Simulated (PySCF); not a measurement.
Gas-phase reaction: 2 (CH3)3SiH + 3 Si = C6H5 (phenyl) + 5 SiH3

Method: PySCF energies (xtb for GFN2) plus ideal-gas RRHO corrections (1 bar). † marks an energy on the PBE0/def2-TZVP geometry and frequencies; other levels use their own. 6-31G* has spherical d functions here. Open shells (unrestricted): Si (multiplicity 3, electronic degeneracy 9), C6H5 (phenyl) (multiplicity 2), SiH3 (multiplicity 2); the rest are closed-shell singlets. GFN2 has no spin-polarisation term. Spin-orbit splitting is ignored; it lowers the true energy and changes the entropy of Si. B3LYP is the form with VWN-RPA correlation. The harmonic model lacks anharmonicity and excited electronic states, which grow with temperature; levels with a mode under 35 cm⁻¹ are left out. Internal rotation in (CH3)3SiH is treated as a harmonic vibration of one conformer, which makes the entropy rough.

ΔH° and ΔS° at 298 K: B3LYP/6-31G* 205 kJ, 203 J/K; BLYP/def2-TZVP† 145 kJ, 204 J/K; GFN2-xTB -254 kJ, 197 J/K; PBE/def2-SVP 145 kJ, 205 J/K.

Question: With the heat capacities included, give log10 K (1 bar) at 500, 800, 1000, 1200, 2500 K from B3LYP/6-31G*, BLYP/def2-TZVP†, GFN2-xTB, PBE/def2-SVP.

Answer: 
```tsv
T (K)	B3LYP/6-31G*	BLYP/def2-TZVP†	GFN2-xTB	PBE/def2-SVP
500	-11.0	-4.6	36.9	-4.6
800	-3.1	0.9	26.9	0.8
1000	-0.5	2.6	23.6	2.6
1200	1.1	3.7	21.4	3.7
2500	5.1	6.3	15.1	6.3
```
